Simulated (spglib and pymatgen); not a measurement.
Space group I4mm (No. 107); a = b = 8.590 Å, c = 6.515 Å, α = β = γ = 90.00°

| atom | site | symmetry | x | y | z |
|---|---|---|---|---|---|
| Sn | 8c | ..m | 0.2852 | 0.2852 | 0.0090 |
| Sn | 4b | 2mm. | 0.0000 | 0.5000 | 0.4170 |
| Sn | 2a | 4mm | 0.0000 | 0.0000 | 0.9026 |
| Ir | 8d | .m. | 0.0000 | 0.2448 | 0.1776 |
| Ir | 2a | 4mm | 0.0000 | 0.0000 | 0.5029 |

Decompose the zone-centre vibrations into irreducible representations and say which are IR or Raman active.

Point group 4mm, 12 atoms in the primitive cell, 36 modes. Γ = 7A1 + 2A2 + 4B1 + 3B2 + 10E. Acoustic: A1 + E. IR active: 6A1 + 9E. Raman active: 6A1 + 4B1 + 3B2 + 9E. Silent: 2A2. (Labels as in phonopy's character tables, standard setting.)

Can this crystal be polar, piezoelectric or chiral, and how many independent tensor components has it?


| Item | Result |
|---|---|
| Point group | 4mm |
| Centre of inversion | no |
| Chiral (Sohncke) group | no |
| Spontaneous polarisation | allowed, components z |
| Dielectric tensor | 2 independent; non-zero ε11, ε22, ε33 |
| Piezoelectric tensor | 3 independent; non-zero d15, d24, d31, d32, d33 |
| Elastic tensor | 6 independent; non-zero C11, C12, C13, C22, C23, C33, C44, C55, C66 |

(Cartesian frame: a along x, b in the xy plane; Voigt indices.)

Structure: Materials Project mp-20466, relaxed with DFT. By spglib and pymatgen, symprec 0.01 Å.
